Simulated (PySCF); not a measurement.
Gas-phase reaction: 6 GaF + 2 O₃ = 3 Ga₂O + 3 F₂O

Energies from PySCF, thermal terms from the rigid-rotor harmonic-oscillator model, ideal gas at 1 bar. † marks an energy on the PBE0/def2-TZVP geometry and frequencies; other levels use their own. MP2 and CCSD(T) freeze the core. All species are closed-shell singlets. Ga: all electrons, no relativistic terms. MP2 isn't extrapolated to the basis-set limit; its ΔH°(298 K) is 979.4 kJ in def2-SVP and 970.8 kJ in def2-TZVPP. CCSD(T) isn't extrapolated to the basis-set limit; its ΔH°(298 K) is 866.7 kJ in def2-SVP and 853.5 kJ in def2-TZVPP. The harmonic model lacks anharmonicity and excited electronic states, which grow with temperature; levels with a mode under 35 cm⁻¹ are left out. Strong static correlation: O₃. Soft modes under 120 cm⁻¹ make the harmonic entropy rough for Ga₂O. Warning, large T1 diagnostic: O₃ (CCSD(T)/def2-SVP†).

```tsv
level	ΔE electronic, kJ	ΔH°(298 K), kJ	ΔS°(298 K), J/K	ΔG°(600 K), kJ
BLYP/def2-TZVP†	880	885	-243	1028
CCSD(T)/def2-SVP†	862	867	-243	1010
M06-2X/def2-TZVP†	788	793	-243	937
MP2/def2-TZVPP†	966	971	-243	1114
PBE/def2-SVP	835	838	-230	973
PBE0/def2-SVP†	814	819	-243	962
r2SCAN/def2-TZVP†	834	839	-243	982
```
ΔH° is lowest at M06-2X/def2-TZVP† and highest at MP2/def2-TZVPP†. No reference value is set beside these.
